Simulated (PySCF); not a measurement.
Gas-phase reaction: 2 BI3 + 2 Cl = 3 I2 + 2 BCl

Computed with PySCF and rigid-rotor harmonic-oscillator thermochemistry at 1 bar. † marks an energy on the PBE0/def2-TZVP geometry and frequencies. CCSD(T) freezes the core. Open shells (unrestricted): Cl (multiplicity 2, electronic degeneracy 6); the rest are closed-shell singlets. Spin-orbit splitting is ignored; it lowers the true energy and changes the entropy of Cl. I: scalar-relativistic def2 core potential, no spin-orbit coupling. CCSD(T) isn't extrapolated to the basis-set limit; its ΔH°(298 K) is 339.0 kJ in def2-SVP and 318.6 kJ in def2-TZVPP. The harmonic model lacks anharmonicity and excited electronic states, which grow with temperature; levels with a mode under 35 cm⁻¹ are left out. Soft modes under 120 cm⁻¹ make the harmonic entropy rough for BI3.

ΔH° and ΔS° at 298 K: BLYP/def2-TZVP† 216 kJ, 171 J/K; CCSD(T)/def2-SVP† 339 kJ, 171 J/K; CCSD(T)/def2-TZVPP† 319 kJ, 171 J/K; PBE/def2-TZVP† 281 kJ, 171 J/K; PBE0/def2-QZVP† 301 kJ, 171 J/K.

Problem. With the heat capacities included, give log10 K (1 bar) at 500, 800, 1000, 1200, 1600 K from BLYP/def2-TZVP†, CCSD(T)/def2-SVP†, CCSD(T)/def2-TZVPP†, PBE/def2-TZVP†, PBE0/def2-QZVP†.

Solution. 
```
T (K)  BLYP/def2-TZVP†  CCSD(T)/def2-SVP†  CCSD(T)/def2-TZVPP†  PBE/def2-TZVP†  PBE0/def2-QZVP†
-----  ---------------  -----------------  -------------------  --------------  ---------------
500              -13.7              -26.5                -24.4           -20.5            -22.6
800               -5.4              -13.5                -12.1            -9.7            -11.0
1000              -2.7               -9.2                 -8.1            -6.1             -7.2
1200              -1.0               -6.3                 -5.4            -3.8             -4.7
1600               1.2               -2.9                 -2.2            -1.0             -1.6
```
